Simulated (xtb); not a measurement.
C5H2O5, SMILES Oc1c(c(c(c1O)=O)=O)=O. All values are semi-empirical tight-binding results from xtb (GFN2-xTB unless named), good for trends rather than for accurate numbers. Geometry: GFN2-xTB. Other conformers were not sampled.

* **point group as xtb finds it**: Cs
* **orbital gap**: 1.53 eV
* **dipole moment**: 6.16 D
* **zero-point energy**: 41.4 kcal/mol
* **G − E(el) at 298.15 K (modified RRHO)**: 20.1 kcal/mol
* **static polarisability (D4 model)**: 72.7 bohr³
* **solvation energy, GFN2-xTB/ALPB(water)**: -12.3 kcal/mol
* **solvation energy, GFN2-xTB/ALPB(dmso)**: -19.9 kcal/mol

**Question.** Give the IR lines (harmonic; lines under 4 % of the strongest left out, lines within 3 cm⁻¹ merged). (Estimate from the structure and the level; the computed values follow.)

**Answer.** ν (cm⁻¹): 426 (w), 536 (w), 549 (m), 976 (w), 989 (w), 1049 (w), 1134 (m), 1237 (m), 1312 (s), 1327 (w), 1600 (vs), 1724 (vs), 1759 (m), 1816 (m), 3399 (w), 3439 (w) (against the strongest line: vs over 80 %, s over 45 %, m over 15 %, w over 4 %, vw less)
